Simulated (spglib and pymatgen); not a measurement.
# HoSeO$_{3}$F: a form to analyse

```cif
data_F4Ho4O12Se4
_chemical_formula_sum 'Ho4 Se4 O12 F4'
_space_group_name_H-M_alt 'P21/c'
_space_group_IT_number 14
_space_group_name_Hall '-P 2ybc'
_cell_length_a 6.63988
_cell_length_b 6.96449
_cell_length_c 7.24065
_cell_angle_alpha 90.000
_cell_angle_beta 98.559
_cell_angle_gamma 90.000
loop_
_atom_site_label
_atom_site_type_symbol
_atom_site_symmetry_multiplicity
_atom_site_Wyckoff_symbol
_atom_site_fract_x
_atom_site_fract_y
_atom_site_fract_z
_atom_site_occupancy
Ho1 Ho 4 e 0.13992 0.64024 0.32379 1
Se1 Se 4 e 0.35063 0.11862 0.28921 1
O1 O 4 e 0.17424 0.30555 0.27991 1
O2 O 4 e 0.51470 0.18599 0.13984 1
O3 O 4 e 0.17327 0.96835 0.14791 1
F1 F 4 e 0.16768 0.61853 0.02509 1
```

Q: Compute the powder pattern for neutron radiation (λ = 1.5401 Å).

A: Simulated powder pattern, neutron, λ = 1.5401 Å (kinematic, ideal powder, no thermal factors, coherent scattering alone; the 30 strongest lines at most, above 1 %, up to 2θ = 90°):

```json
[
 {"2θ (°)": "24.84", "d (Å)": "3.580", "I/Imax (%)": "70", "hkl": "(002)"},
 {"2θ (°)": "28.47", "d (Å)": "3.132", "I/Imax (%)": "91", "hkl": "(021)"},
 {"2θ (°)": "30.06", "d (Å)": "2.970", "I/Imax (%)": "46", "hkl": "(210)"},
 {"2θ (°)": "32.81", "d (Å)": "2.727", "I/Imax (%)": "46", "hkl": "(112)"},
 {"2θ (°)": "34.17", "d (Å)": "2.621", "I/Imax (%)": "32", "hkl": "(211)"},
 {"2θ (°)": "37.14", "d (Å)": "2.418", "I/Imax (%)": "24", "hkl": "(-1 2 2)"},
 {"2θ (°)": "39.88", "d (Å)": "2.258", "I/Imax (%)": "47", "hkl": "(013)+(202)"},
 {"2θ (°)": "40.33", "d (Å)": "2.234", "I/Imax (%)": "25", "hkl": "(-1 1 3)"},
 {"2θ (°)": "41.20", "d (Å)": "2.189", "I/Imax (%)": "76", "hkl": "(300)+(130)"},
 {"2θ (°)": "42.54", "d (Å)": "2.123", "I/Imax (%)": "41", "hkl": "(-1 3 1)"},
 {"2θ (°)": "46.45", "d (Å)": "1.953", "I/Imax (%)": "31", "hkl": "(-1 2 3)"},
 {"2θ (°)": "47.94", "d (Å)": "1.895", "I/Imax (%)": "71", "hkl": "(230)"},
 {"2θ (°)": "48.56", "d (Å)": "1.873", "I/Imax (%)": "26", "hkl": "(-2 3 1)"},
 {"2θ (°)": "49.91", "d (Å)": "1.825", "I/Imax (%)": "60", "hkl": "(123)"},
 {"2θ (°)": "50.77", "d (Å)": "1.796", "I/Imax (%)": "30", "hkl": "(-1 0 4)"},
 {"2θ (°)": "50.82", "d (Å)": "1.795", "I/Imax (%)": "100", "hkl": "(231)"},
 {"2θ (°)": "54.03", "d (Å)": "1.695", "I/Imax (%)": "55", "hkl": "(-3 1 3)"},
 {"2θ (°)": "57.68", "d (Å)": "1.596", "I/Imax (%)": "24", "hkl": "(-1 2 4)"},
 {"2θ (°)": "59.07", "d (Å)": "1.562", "I/Imax (%)": "43", "hkl": "(-3 2 3)"},
 {"2θ (°)": "61.72", "d (Å)": "1.501", "I/Imax (%)": "26", "hkl": "(142)"},
 {"2θ (°)": "63.12", "d (Å)": "1.471", "I/Imax (%)": "60", "hkl": "(313)"},
 {"2θ (°)": "69.71", "d (Å)": "1.347", "I/Imax (%)": "40", "hkl": "(-4 3 1)"},
 {"2θ (°)": "74.31", "d (Å)": "1.275", "I/Imax (%)": "30", "hkl": "(-5 1 2)"},
 {"2θ (°)": "75.13", "d (Å)": "1.263", "I/Imax (%)": "28", "hkl": "(333)"},
 {"2θ (°)": "79.89", "d (Å)": "1.199", "I/Imax (%)": "34", "hkl": "(-1 5 3)+(-4 4 1)"},
 {"2θ (°)": "80.78", "d (Å)": "1.188", "I/Imax (%)": "22", "hkl": "(-1 1 6)"},
 {"2θ (°)": "83.17", "d (Å)": "1.160", "I/Imax (%)": "26", "hkl": "(-5 2 3)"},
 {"2θ (°)": "84.45", "d (Å)": "1.146", "I/Imax (%)": "38", "hkl": "(061)"},
 {"2θ (°)": "89.45", "d (Å)": "1.094", "I/Imax (%)": "45", "hkl": "(600)+(260)"},
 {"2θ (°)": "89.91", "d (Å)": "1.090", "I/Imax (%)": "24", "hkl": "(-2 6 1)"}
]
```

Coordinates from mp-558538 of the Materials Project (computed, not measured). (spglib and pymatgen; tolerance 0.01 Å.)
